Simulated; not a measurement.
**H-SiSi-Cl chair monolayer in a perpendicular field**

Wanted: the out-of-plane response of the H-SiSi-Cl chair monolayer. A positive field points along +c.

Method: plane-wave DFT, PBE-D3(BJ), built-in PAW.

Report form: the programs' logs are mostly left out.

### 1. The starting structure

The cell holds 4 atoms: 1 Cl, 2 Si and 1 H. Its edges and angles: a = 3.663 Å, b = 3.663 Å, c = 39.590 Å, α = 90.0°, β = 90.0°, γ = 120.0°. Vacuum lies along c.

### 2. Relaxation

The starting cell is a guess, so the in-plane lattice and the atoms are relaxed first, with the slab cut off from its images along the normal.

File input.yaml:

```yaml
crystal:
  lattice:
    - [3.663, 0.0, 0.0]
    - [-1.8315, 3.1722510541, 0.0]
    - [0.0, 0.0, 39.5899999981]
  atoms:
    - { symbol: Cl, position: [0.6666666667, 0.3333333333, 0.4458196514] }
    - { symbol: Si, position: [0.6666666667, 0.3333333333, 0.4996211164] }
    - { symbol: Si, position: [0.3333333333, 0.6666666667, 0.5183127052] }
    - { symbol: H, position: [0.3333333333, 0.6666666667, 0.5541803486] }
  periodic: [true, true, false]
kpoints:
  mp_grid: { grid: [12, 12, 1] }
hamiltonian:
  xc: pbe
  dispersion: d3bj
scf:
  occupations: { method: fermi_dirac, width: 0.05 }
  convergence: { dr2_threshold: 1.0e-09 }
relax:
  f_tol: 0.004
  max_steps: 90
  cell: {}
output:
  write_potential: true
  write_density: true
  volumetric_format: npy
```

The run is started by

```
> dft run input.yaml --threads 2 --pin off --max-ram 3072MiB --backend cpu --events-out ev --progress --plain --runs-dir out
```

The job ended after 41 s (2 threads of Arm Neoverse V1, shared host; peak memory 0.62 GiB).

The steps of the relaxation:

```csv
step,energy less that of the first step (eV),largest force component (eV/Å),volume (Å³)
1,0.0000,1.8286,460.03
2,-0.2752,0.5651,487.74
3,-0.3342,0.0876,508.90
4,-0.3364,0.0353,514.69
5,-0.3362,0.0911,514.73
6,-0.3365,0.0022,515.10
7*,-0.3404,0.0006,515.10
```

Relaxation steps marked * repeat the geometry before them on a plane-wave basis chosen anew for their cell, so energy and pressure can jump there. Relaxation step 5 was tried and not accepted.

Forces are held to the 6 operations that the run works with; a distortion that breaks them can't arise in this run.

```csv
cell as run,before,after,change
a (Å),3.663,3.876,+5.8 %
b (Å),3.663,3.876,+5.8 %
```

The atoms that moved most (Å, along periodic axes as changes of fractional coordinates times the final cell, across vacuum about the mean position):

```csv
atom,dx,dy,dz,length
H4,0.000,0.000,0.044,0.044
Si3,0.000,0.000,-0.040,0.040
Si2,0.000,0.000,-0.032,0.032
Cl1,0.000,0.000,0.027,0.027
```

Final coordinates:

```cif
data_structure
_symmetry_space_group_name_H-M 'P 1'
_symmetry_Int_Tables_number 1
_cell_length_a 3.8760
_cell_length_b 3.8760
_cell_length_c 39.5900
_cell_angle_alpha 90.000
_cell_angle_beta 90.000
_cell_angle_gamma 120.000
_cell_volume 515.10
loop_
_atom_site_label
_atom_site_type_symbol
_atom_site_fract_x
_atom_site_fract_y
_atom_site_fract_z
_atom_site_occupancy
Cl1 Cl 0.66667 0.33333 0.44651 1
Si2 Si 0.66667 0.33333 0.49882 1
Si3 Si 0.33333 0.66667 0.51731 1
H4 H 0.33333 0.66667 0.55530 1
```

This step gave:

```yaml
gap_on_the_k_mesh: 1.872 eV
```

The lattice constant a goes from 3.663 to 3.876 Å.

### 3. Single point, field 0

A sawtooth potential applies the field, turning back in the middle of the vacuum. With the dipole correction the typed value is the field outside the slab. The induced dipole is small, so the SCF threshold is tight.

The cell differs from the one that the last finished run ended in (c 39.590 → 22.307 Å).

File input.yaml:

```yaml
crystal:
  lattice:
    - [3.8760435496, 0.0, 0.0]
    - [-1.9380217748, 3.3567521801, 0.0]
    - [0.0, 0.0, 22.3070188756]
  atoms:
    - { symbol: Cl, position: [0.6666666667, 0.3333333333, 0.4034604557] }
    - { symbol: Si, position: [0.6666666667, 0.3333333333, 0.4963011027] }
    - { symbol: Si, position: [0.3333333333, 0.6666666667, 0.5291153945] }
    - { symbol: H, position: [0.3333333333, 0.6666666667, 0.5965395443] }
kpoints:
  mp_grid: { grid: [18, 18, 1] }
  band_path:
    path: [[0, 0, 0], [0.5, 0, 0], [0.33333333, 0.33333333, 0], [0, 0, 0]]
    npoints: 16
hamiltonian:
  xc: pbe
  dispersion: d3bj
scf:
  occupations: { method: fermi_dirac, width: 0.02585 }
  convergence: { dr2_threshold: 1.0e-10 }
efield:
  axis: 3
  dipole_correction: true
  ramp_position: 0.97
  ramp_width: 0.06
  amplitude: 0
output:
  dos: { projected: true, e_range: [-6, 5] }
  write_potential: true
  write_density: true
  volumetric_format: npy
  elf: true
```

The job ended after 12 s (2 threads; peak memory 0.5 GiB).

Numbers from this step:

```
dipole along the normal            : 0.07996 e·Å
gap along the path                 : 1.872 eV
smallest direct gap along the path : 1.872 eV
step between the vacuum levels     : -1.112 eV
ionisation energy, upper face      : 4.884 eV
electron affinity, upper face      : 3.012 eV
ionisation energy, lower face      : 5.996 eV
gap, the smaller of path and mesh  : 1.872 eV
```

Running mean over a fixed 2.5 Å (it still follows the layers) of the planar mean; the ramp of the sawtooth is left out. The electron's electrostatic potential energy less the Fermi level by z:

```csv
z (Å),electron's electrostatic potential energy less the Fermi level (eV)
3,5.07
4,5.07
5,5.07
6,5.06
7,4.79
8,2.01
9,0.0760
10,-3.33
11,-6.36
12,-5.93
13,-0.532
14,3.02
15,3.85
16,3.95
17,3.95
18,3.95
19,3.95
```

The density of states has structure finer than the step of the table below, so its rows give means over 0.25 eV, whole bins alone (the curve runs from -6 to 2.46 eV). Peaks (eV: height): -5.120: 7.14, -4.700: 12.0, -4.350: 5.25, -3.820: 3.58, -3.300: 7.90.

Density of states against energy, zero at the Fermi level of the run, which the smearing sets inside the gap; means over each step:

```csv
energy (eV),density of states (states/eV a cell)
-5.50,0
-5.25,3.37
-5.00,2.41
-4.75,4.80
-4.50,4.06
-4.25,2.40
-4.00,2.14
-3.75,2.62
-3.50,2.69
-3.25,4.59
-3.00,2.01
-2.75,1.58
-2.50,1.45
-2.25,1.57
-2.00,1.73
-1.75,1.01
-1.50,0.738
-1.25,0.584
-1.00,0.334
-0.75,0
-0.50,0
-0.25,0
0.00,0
0.25,0
0.50,0
0.75,0
1.00,0.457
1.25,1.12
1.50,1.53
1.75,1.21
2.00,1.05
2.25,2.23
```

Projected DOS per atom over height of the atomic layer and energy from the Fermi level. Layers: Cl Si Si H from below.

Ten even steps from '_' (0.00 states/eV) to '@' (2.11 states/eV), each cell a mean:
```
..++..__
__::..__
__::::__
__....__
________
________
________
________
________
____..__
__....__
::..--__
::..::__
==__::__
%%__::..
@@......
**--..__
++::--..
@@==++::
==----__
......__
________
```
Columns: height of the atomic layer (Å) from 9 to 13.3 (not evenly spaced); rows upwards: energy from the Fermi level (eV) from -5.96 to 2.41.

Electronic bands along the path, in eV, zero at the Fermi level of the run, which the smearing sets inside the gap:

```csv
point,band 5,band 6,band 7,band 8,band 9,band 10,band 11,band 12
Γ,-3.28,-3.28,-0.93,-0.93,0.94,2.78,2.79,2.79
halfway,-4.29,-3.56,-2.91,-1.63,1.37,2.66,3.77,4.68
M,-4.71,-3.82,-3.42,-2.05,0.96,2.18,3.81,5.48
halfway,-4.72,-4.36,-3.35,-2.72,2.35,2.66,3.84,4.48
K,-4.85,-4.79,-3.27,-3.14,2.61,3.43,4.22,5.62
halfway,-4.45,-3.84,-2.95,-2.20,2.26,3.04,3.61,3.98
Γ,-3.28,-3.28,-0.93,-0.93,0.94,2.78,2.79,2.79
```

Electrostatic potential energy in the ca plane at fractional y = 0.333, with atoms of Cl and Si within 0.2 Å of it. With pseudopotentials it is smooth inside the atoms' cores, unlike the true potential.

Values in eV, 6 rows by 16 columns, each cell a mean:
```
  2   3   3   3   3   2  -6 -11  -9 -15  -2   1   2   2   2   2
  2   3   3   3   3   2 -27 -39 -27 -42  -5   1   2   2   2   2
  2   3   3   3   3   2 -22 -34 -23 -37  -4   1   2   2   2   2
  2   3   3   3   3   2  -1  -3  -4  -8  -2   1   2   2   2   2
  2   3   3   3   3   3   3   2   0  -4  -3   1   2   2   2   2
  2   3   3   3   3   3   2   2   0  -4  -3   1   2   2   2   2
```
Columns run along c (16.0 Å, from fractional 0.09 to 0.81 of the cell; values clipped at the 3rd and 97th percentile), rows up along a (3.9 Å). Atoms in or near the plane, at fractional coordinates: Cl at (0.40, 0.67), Si at (0.50, 0.67).

ELF in the ca plane at fractional y = 0.333, with atoms of Cl and Si within 0.2 Å of it. It is the smooth field of the valence electrons, not physical close to the nuclei.

Ten even steps from '0' (0.00) to '9' (0.89), each cell a mean:
```
00000000147999743699963111000000000000000000
00000000269999875468862000000000000000000000
00000000369966897233442000000000000000000000
00000000369955897233442000000000000000000000
00000000269999986357762000000000000000000000
00000000258999754699963100000000000000000000
00000000024676412589863234320000000000000000
00000000000010001367643467742000000000000000
00000000000000001367643467752000000000000000
00000000013565311589853234420000000000000000
```
Columns run along c (16.0 Å, from fractional 0.20 to 0.92 of the cell), rows up along a (3.9 Å). Atoms in or near the plane, at fractional coordinates: Cl at (0.40, 0.67), Si at (0.50, 0.67).

Valence density in the ca plane at fractional y = 0.333, with atoms of Cl and Si within 0.2 Å of it. It is the smooth field of the valence electrons, not physical close to the nuclei.

Ten steps, logarithmic in the rise over the least value, from '0' (0.0 e/Å³) to '9' (1.7 e/Å³), each cell a mean:
```
00000000000000013567765566665321100000000000
00000000000000024799987666765321000000000000
00000000000000135898998754565310000000000000
00000000000000136898998754565310000000000000
00000000000000025799987666765321000000000000
00000000000000013578765566765321100000000000
00000000000000001345443456665432100000000000
00000000000000000122222345555433210000000000
00000000000000000122222345555433210000000000
00000000000000001344433456655432110000000000
```
Columns run along c (16.0 Å, from fractional 0.09 to 0.81 of the cell), rows up along a (3.9 Å). Atoms in or near the plane, at fractional coordinates: Cl at (0.40, 0.67), Si at (0.50, 0.67).

The gap is 1.87 eV, with the valence edge 4.88 eV and the conduction edge 3.01 eV under the upper vacuum level.

### 4. Atoms held, field 0.1 V/Å

input.yaml, as its differences from that of step 3:

```diff
@@ -26,5 +26,4 @@
   ramp_width: 0.06
-  amplitude: 0
+  amplitude: 0.1
 output:
-  dos: { projected: true, e_range: [-6, 5] }
   write_potential: true
@@ -32,2 +31 @@
   volumetric_format: npy
-  elf: true
```

Run time: 13 s. Hardware: 2 threads; peak memory 0.48 GiB; 26 s of CPU time.

The dipole is 0.113 e·Å, 0.0335 e·Å from its value without field, and the gap 1.876 eV.

### 5. Single point, field -0.1 V/Å

input.yaml, as its differences from that of step 4:

```diff
@@ -26,3 +26,3 @@
   ramp_width: 0.06
-  amplitude: 0.1
+  amplitude: -0.1
 output:
```

The job ended after 13 s (2 threads; peak memory 0.48 GiB; 26 s of CPU time).

The dipole is 0.0464 e·Å, -0.0335 e·Å from its value without field, and the gap 1.868 eV.

### 6. Response, atoms held

This step: plane-wave DFT, PBE-D3(BJ), built-in PAW; response to a field along the normal, atoms held.

The dipoles give the slope, and the difference of two potentials shows where the field is screened.

This step gave:

- equivalent conductor thickness p/(ε₀AE): 4.660 Å
- distance between the outer atoms: 4.307 Å

Dipole of the cell against applied field:

```csv
applied field (V/Å),dipole of the cell (e·Å)
-0.1000,0.0464
0.0000,0.0800
0.1000,0.113
```

Local field over the applied field, running mean. From the potentials at -0.1 and 0.1 V/Å; running mean over 2.5 Å. The local field over applied field by z:

```csv
z (Å),local field over applied field
4.5,1.000
5.0,0.999
5.5,0.998
6.0,0.990
6.5,0.967
7.0,0.901
7.5,0.769
8.0,0.605
8.5,0.444
9.0,0.314
9.5,0.235
10.0,0.185
10.5,0.145
11.0,0.138
11.5,0.147
12.0,0.160
12.5,0.249
13.0,0.413
13.5,0.571
14.0,0.710
14.5,0.841
15.0,0.933
15.5,0.976
16.0,0.992
16.5,0.998
17.0,0.999
17.5,1.000
18.0,1.000
```

Electrons, planar mean, per unit field. Table of induced electron density by z:

```csv
z (Å),induced electron density (e/Å³ per V/Å)
4.5,4.5e-7
5.0,1.9e-6
5.5,8.0e-6
6.0,3.3e-5
6.5,1.3e-4
7.0,4.5e-4
7.5,0.00144
8.0,0.00338
8.5,0.00346
9.0,3.8e-4
9.5,-1.1e-4
10.0,-0.00128
10.5,6.3e-4
11.0,0.00309
11.5,-4.7e-4
12.0,-0.00272
12.5,-4.4e-4
13.0,-0.00114
13.5,-0.00317
14.0,-0.00213
14.5,-9.1e-4
15.0,-3.2e-4
15.5,-1.0e-4
16.0,-3.2e-5
16.5,-9.0e-6
17.0,-2.5e-6
17.5,-7.1e-7
18.0,-1.6e-7
```

The smaller of the gaps on the path and on the k-mesh, counted as 0 under 0.03 eV. Gap against applied field:

```csv
applied field (V/Å),gap (eV)
-0.1000,1.87
0.0000,1.87
0.1000,1.88
```

By hand: between -0.1 and 0.1 V/Å the dipole changes by 0.06701 e·Å, a slope of 0.3351 e·Å²/V. A perfect conductor of thickness t has p = ε₀AEt, so t = 180.95 × 0.3351 / 13.011 = 4.66 Å (e/ε₀ = 180.95 V·Å, A in Å²).

The induced dipole is that of a conductor 4.66 Å thick.

### 7. Outcome

```json
{"gap without field": "1.87 eV", "ionisation energy, upper face": "4.88 eV", "electron affinity, upper face": "3.01 eV", "step between the vacuum levels": "-1.11 eV", "equivalent conductor thickness, atoms held": "4.66 Å"}
```

What this shows: The induced dipole equals that of a perfect conductor 4.66 Å thick, while the outer atoms lie 4.31 Å apart; an out-of-plane ε follows only once a thickness t is chosen, by 1 − 1/ε = 4.66 Å / t. The two faces differ: the vacuum level above lies 1.11 eV lower than the one below. The gap stays within 0.01 eV of 1.87 eV over the fields run, up to 0.1 V/Å in size. Semilocal functionals give gaps that are too small, and excitons are not included.

[Logs are printed without paths, hosts, clocks, repeated set-up lines and the standing remarks that a program may print on its own settings, such as how far it seeks lower states.]

[Hosts, paths, dates, database ids (printed as entryN), source tags and the programs' standing remarks are cut or masked in the printed files.]

[Maps of the electrostatic potential energy from the program leave out the sawtooth potential of an applied field or a dipole correction, so their vacuum need not be flat; planar profiles and work functions include it.]

[The density of states shown here was stored with 400 of the rows of the run's finer table, so its peaks can read low, often by over a quarter, or be missed, and its means over a window can be off by a tenth or more.]
